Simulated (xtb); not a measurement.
xtb job for C4H5BO2, SMILES C=CB1OCC1=O, GFN2-xTB. 

```
$ xtb mol.xyz --gfn 2 --ohess tight --chrg 0 --uhf 0 --json
$ cat mol.xyz
12

C      2.19850000    -0.12160000    -0.27410000
C      1.18450000    -0.81040000     0.11280000
B     -0.05750000    -0.15160000     0.68560000
O     -1.37030000    -0.61930000     1.11970000
C     -1.90680000     0.03080000     0.00750000
C     -0.88360000     1.08690000     0.10320000
O     -0.70450000     2.29760000    -0.14700000
H      2.06530000     0.99140000    -0.27290000
H      3.02700000    -0.52950000    -0.66530000
H      1.31090000    -1.89730000     0.16790000
H     -1.75060000    -0.63780000    -0.94430000
H     -2.94740000     0.35060000     0.06780000
```

Program output:

```
[...]
        11        2.0000           -0.5241514             -14.2629
        12        2.0000           -0.5161295             -14.0446
        13        2.0000           -0.4782197             -13.0130
        14        2.0000           -0.4662431             -12.6871
        15        2.0000           -0.4579406             -12.4612
        16        2.0000           -0.4420960             -12.0300
        17        2.0000           -0.4330235             -11.7832
        18        2.0000           -0.3836887             -10.4407 (HOMO)
        19                         -0.3060768              -8.3288 (LUMO)
        20                         -0.2457753              -6.6879
        21                         -0.1300213              -3.5381
        22                         -0.0272005              -0.7402
        23                          0.0663796               1.8063
        24                          0.0785000               2.1361
        25                          0.1381766               3.7600
        26                          0.1490769               4.0566
        27                          0.1695484               4.6136
        28                          0.2064805               5.6186
        29                          0.2534567               6.8969
       ...                                ...                  ...
        33                          0.7715284              20.9944
      -------------------------------------------------------------
                  HL-Gap            0.0776119 Eh            2.1119 eV
             Fermi-level           -0.3448827 Eh           -9.3847 eV

     #   Z          covCN         q      C6AA      α(0)
     1   6 C        2.836    -0.066    29.623     8.919
     2   6 C        2.808    -0.104    30.610     9.064
     3   5 B        2.947     0.320    16.600     6.798
     4   8 O        1.677    -0.311    19.201     5.916
     5   6 C        4.030     0.036    19.898     6.337
     6   6 C        2.766     0.149    24.753     8.148
     7   8 O        0.856    -0.313    20.015     5.998
     8   1 H        0.926     0.060     2.204     2.322
     9   1 H        0.926     0.056     2.249     2.345
    10   1 H        0.925     0.054     2.268     2.355
    11   1 H        0.924     0.060     2.199     2.319
    12   1 H        0.924     0.060     2.198     2.319

 Mol. C6AA /au·bohr⁶  :       1653.171010
 Mol. C8AA /au·bohr⁸  :      40212.679904
 Mol. α(0) /au        :         62.838975


Wiberg/Mayer (AO) data.
largest (>0.10) Wiberg bond orders for each atom

 ---------------------------------------------------------------------------
     #   Z sym  total        # sym  WBO       # sym  WBO       # sym  WBO
 ---------------------------------------------------------------------------
     1   6 C    3.984 --     2 C    1.920     9 H    0.976     8 H    0.976
     2   6 C    3.983 --     1 C    1.920     3 B    1.060    10 H    0.963
     3   5 B    3.380 --     4 O    1.256     2 C    1.060     6 C    0.885
     4   8 O    2.322 --     3 B    1.256     5 C    0.961
     5   6 C    3.936 --     4 O    0.961    12 H    0.960    11 H    0.960
                             6 C    0.954
     6   6 C    3.832 --     7 O    1.940     5 C    0.954     3 B    0.885
     7   8 O    2.134 --     6 C    1.940
     8   1 H    0.996 --     1 C    0.976
     9   1 H    0.997 --     1 C    0.976
    10   1 H    0.997 --     2 C    0.963
    11   1 H    0.996 --     5 C    0.960
    12   1 H    0.996 --     5 C    0.960
 ---------------------------------------------------------------------------

Topologies differ in total number of bonds
Writing topology from bond orders to xtbtopo.mol

molecular dipole:
                 x           y           z       tot (Debye)
 q only:        0.381      -0.531       0.098
   full:        0.106      -0.664       0.141       1.745
molecular quadrupole (traceless):
                xx          xy          yy          xz          yz          zz
 q only:        6.073       0.196      -6.968      -0.300       1.866       0.896
  q+dip:        8.582       0.163      -8.733      -0.488       2.059       0.151
   full:        7.319       0.071      -9.726      -0.260       2.895       2.407

           -------------------------------------------------
          |                Geometry Summary                 |
           -------------------------------------------------

      molecular mass/u    :       95.8924852
   center of mass at/Å    :       -0.2641679       0.1784409      -0.0266610
  moments of inertia/u·Å² :        0.1127148E+03   0.2377243E+03   0.3471917E+03
rotational constants/cm⁻¹ :        0.1495600E+00   0.7091254E-01   0.4855425E-01

 * 10 selected distances

     #   Z          #   Z                                           value/Å
     1   6 C        2   6 C                                       1.3321991
     2   6 C        3   5 B                                       1.5433163 (max)
     3   5 B        4   8 O                                       1.3632606
     4   8 O        5   6 C                                       1.4371414
     6   6 C        7   8 O                                       1.2006812
     1   6 C        8   1 H                                       1.0779516 (min)
     1   6 C        9   1 H                                       1.0788777
     2   6 C       10   1 H                                       1.0839874
     5   6 C       11   1 H                                       1.0917235
     5   6 C       12   1 H                                       1.0917117

 * 5 distinct bonds (by element types)

   Z      Z             #   av. dist./Å        max./Å        min./Å
   1 H    6 C           5     1.0848504     1.0917235     1.0779516
   5 B    6 C           1     1.5433163     1.5433163     1.5433163
   6 C    6 C           1     1.3321991     1.3321991     1.3321991
   5 B    8 O           1     1.3632606     1.3632606     1.3632606
   6 C    8 O           2     1.3189113     1.4371414     1.2006812

           -------------------------------------------------
          |               Frequency Printout                |
           -------------------------------------------------
 projected vibrational frequencies (cm⁻¹)
eigval :       -0.00    -0.00    -0.00     0.00     0.00     0.00
eigval :       73.71   114.91   148.60   201.08   374.62   445.69
eigval :      469.28   610.55   629.15   699.95   876.00   928.35
eigval :      937.29   984.48  1025.71  1031.36  1093.12  1126.53
eigval :     1206.02  1247.56  1308.78  1408.05  1422.70  1644.38
eigval :     1836.94  2959.11  2966.02  3040.22  3086.62  3116.55
 reduced masses (amu)
   1: 12.88   2: 12.90   3: 13.54   4: 11.27   5: 12.45   6: 11.85   7:  8.33   8: 11.49
   9: 10.43  10:  9.42  11: 11.06  12:  6.41  13: 11.94  14: 10.53  15:  7.37  16: 13.93
  17:  6.88  18: 10.27  19:  4.00  20:  5.48  21: 12.61  22:  1.89  23:  2.52  24: 10.40
  25:  5.57  26:  5.57  27:  8.40  28:  2.60  29:  2.27  30: 11.09  31: 13.40  32:  2.03
  33:  1.45  34:  1.81  35:  1.55  36:  2.07
 IR intensities (km·mol⁻¹)
   1:  0.09   2:  0.16   3:  0.54   4:  0.05   5:  0.55   6:  0.01   7:  2.92   8:  0.67
   9:  9.89  10:  6.09  11:  2.23  12:  0.38  13: 14.83  14: 18.22  15: 39.18  16:  3.49
  17:  3.69  18: 32.17  19: 13.02  20: 16.28  21: 39.91  22: 21.13  23:  5.68  24:107.05
  25: 24.90  26: 82.33  27:157.06  28: 18.78  29: 26.85  30: 54.59  31:239.50  32: 18.91
  33: 22.45  34: 30.64  35: 15.46  36: 29.91
 Raman intensities (Ä⁴*amu⁻¹)
   1:  0.00   2:  0.00   3:  0.00   4:  0.00   5:  0.00   6:  0.00   7:  0.00   8:  0.00
Molecule has the following symmetry elements: (sigma)
It seems to be the Cs point group
   9:  0.00  10:  0.00  11:  0.00  12:  0.00  13:  0.00  14:  0.00  15:  0.00  16:  0.00
  17:  0.00  18:  0.00  19:  0.00  20:  0.00  21:  0.00  22:  0.00  23:  0.00  24:  0.00
  25:  0.00  26:  0.00  27:  0.00  28:  0.00  29:  0.00  30:  0.00  31:  0.00  32:  0.00
  33:  0.00  34:  0.00  35:  0.00  36:  0.00
 output can be read by thermo (or use thermo option).
 writing <g98.out> molden fake output.
 recommended (thermochemical) frequency scaling factor: 1.0
           -------------------------------------------------
          |             Thermodynamic Functions             |
           -------------------------------------------------

cs  symmetry found (for desy threshold:  0.10E+00) used in thermo

          ...................................................
          :                      SETUP                      :
          :.................................................:
          :  # frequencies                          30      :
          :  # imaginary freq.                       0      :
          :  linear?                             false      :
          :  only rotor calc.                    false      :
          :  symmetry                               cs      :
          :  rotational number                       1      :
          :  scaling factor                  1.0000000      :
          :  rotor cutoff                   50.0000000 cm⁻¹ :
          :  imag. cutoff                  -20.0000000 cm⁻¹ :
          :.................................................:

    mode    ω/cm⁻¹     T·S(HO)/kcal·mol⁻¹    T·S(FR)/kcal·mol⁻¹   T·S(vib)
   ------------------------------------------------------------------------
       1     73.71    -1.20804 ( 82.53%)    -0.94129 ( 17.47%)    -1.16143
       2    114.91    -0.94937 ( 96.54%)    -0.80985 (  3.46%)    -0.94454
       3    148.60    -0.80205 ( 98.73%)    -0.73373 (  1.27%)    -0.80119
       4    201.08    -0.63302 ( 99.62%)    -0.64416 (  0.38%)    -0.63306
   ------------------------------------------------------------------------

   temp. (K)  partition function   enthalpy   heat capacity  entropy
                                   cal/mol     cal/K/mol   cal/K/mol   J/K/mol
 298.15  VIB   46.3                 2714.495     18.320     16.553
         ROT  0.233E+06              888.752      2.981     27.541
         INT  0.108E+08             3603.247     21.301     44.094
         TR   0.909E+27             1481.254      4.968     39.575
         TOT                        5084.5013    26.2691    83.6688   350.0704

       T/K    H(0)-H(T)+PV         H(T)/Eh          T*S/Eh         G(T)/Eh
   ------------------------------------------------------------------------
    298.15    0.810267E-02    0.924252E-01    0.397538E-01    0.526715E-01
   ------------------------------------------------------------------------

         :::::::::::::::::::::::::::::::::::::::::::::::::::::
         ::                  THERMODYNAMIC                  ::
         :::::::::::::::::::::::::::::::::::::::::::::::::::::
         :: total free energy         -20.361038247615 Eh   ::
         ::.................................................::
         :: total energy              -20.413709715286 Eh   ::
         :: zero point energy           0.084322565471 Eh   ::
         :: G(RRHO) w/o ZPVE           -0.031651097800 Eh   ::
         :: G(RRHO) contrib.            0.052671467671 Eh   ::
         :::::::::::::::::::::::::::::::::::::::::::::::::::::

optimized geometry written to: xtbopt.xyz


           -------------------------------------------------
          | TOTAL ENERGY              -20.413709715286 Eh   |
          | TOTAL ENTHALPY            -20.321284481270 Eh   |
          | TOTAL FREE ENERGY         -20.361038247615 Eh   |
          | GRADIENT NORM               0.000070399814 Eh/α |
          | HOMO-LUMO GAP               2.111928561895 eV   |
           -------------------------------------------------

------------------------------------------------------------------------
Note: The following floating-point exceptions are signalling: IEEE_UNDERFLOW_FLAG IEEE_DENORMAL
normal termination of xtb
------------------------------------------------------------------------
 total:
 SCF:
 ANC optimizer:
 analytical hessian:
```

The calculation finished and met its thresholds.
